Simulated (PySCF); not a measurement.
Gas-phase reaction: 2 SiO₂ + 4 HO₂ + (H₂SiO)₃ ⇌ 5 SiO(OH)₂

Method: PySCF energies (xtb for GFN2) plus ideal-gas RRHO corrections (1 bar). † marks an energy on the PBE0/def2-TZVP geometry and frequencies; other levels use their own. MP2 freezes the core. 6-31G* has spherical d functions here. Open shells (unrestricted): HO₂ (multiplicity 2); the rest are closed-shell singlets. GFN2 has no spin-polarisation term. (H₂SiO)₃, SiO(OH)₂: computed as isolated molecules; such fragments, hydroxides, amides, oligomers or adducts are transient or little studied in the gas. MP2 isn't extrapolated to the basis-set limit; its ΔH°(298 K) is -2247.8 kJ in def2-SVP and -2497.2 kJ in def2-TZVPP. The harmonic model lacks anharmonicity and excited electronic states, which grow with temperature; levels with a mode under 35 cm⁻¹ are left out. Internal rotation in SiO(OH)₂ is treated as a harmonic vibration of one conformer, which makes the entropy rough. Soft modes under 120 cm⁻¹ make the harmonic entropy rough for (H₂SiO)₃.

ΔH° and ΔS° at 298 K: GFN2-xTB -2272 kJ, -257 J/K; HF/6-31G* -1901 kJ, -275 J/K; HF/def2-TZVP† -2082 kJ, -270 J/K; MP2/def2-SVP† -2248 kJ, -270 J/K; PBE/def2-SVP -1958 kJ, -267 J/K.

### Question
With the heat capacities included, give log10 K (1 bar) at 500, 600, 1000, 1200, 2500 K from GFN2-xTB, HF/6-31G*, HF/def2-TZVP†, MP2/def2-SVP†, PBE/def2-SVP.

### Answer
```csv
T (K),GFN2-xTB,HF/6-31G*,HF/def2-TZVP†,MP2/def2-SVP†,PBE/def2-SVP
500,224.0,184.4,203.5,220.9,190.8
600,184.5,151.4,167.4,181.9,156.8
1000,105.8,85.6,95.4,104.0,89.1
1200,86.1,69.3,77.4,84.6,72.2
2500,35.2,26.9,30.9,34.3,28.5
```
